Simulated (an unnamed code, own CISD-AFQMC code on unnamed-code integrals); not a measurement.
H2OSi, SMILES `O[SiH]` (excited triplet; H–O–Si–H torsion 98°) (charge 0, multiplicity 3). This triplet is an excited state, 1.74 eV above the relaxed singlet at the level composite: frozen-core CCSD(T) with HF/cc-pVQZ and the correlation energy extrapolated as X^-3 from cc-pVTZ and cc-pVQZ, plus phaseless AFQMC minus CCSD(T) in cc-pVTZ // PBE0-D3(BJ)/def2-TZVP (unnamed code).

Cartesian coordinates (Å):
SMILES: O[SiH]
```xyz
4

O     -0.8724    -0.1179     0.3856
Si     0.6101     0.5782     0.1535
H     -1.4723    -0.1063    -0.3636
H      1.7347    -0.3539    -0.1754
```
Charge 0, spin multiplicity 3.

Frozen-core correlation energies in cc-pVTZ at a geometry from PBE0-D3(BJ)/def2-TZVP, on an HF energy of -364.95742 Ha (<S^2> = 2.01). Wave-function levels are from the unnamed code, the walk from an own CISD-AFQMC code on the unnamed code integrals (time step 0.005/Ha, trial state from CCSD amplitudes, largest double 0.04).

```tsv
level	correlation energy (mHa)
MP2	-325.1
CCSD	-341.6
CCSD(T)	-353.8
```

What correlation energy does phaseless AFQMC give, and where does it lie among these levels?

-354.4 ± 0.3 mHa (one standard error). AFQMC minus each level: MP2 -29.3 mHa, CCSD -12.8 mHa, CCSD(T) -0.6 mHa.
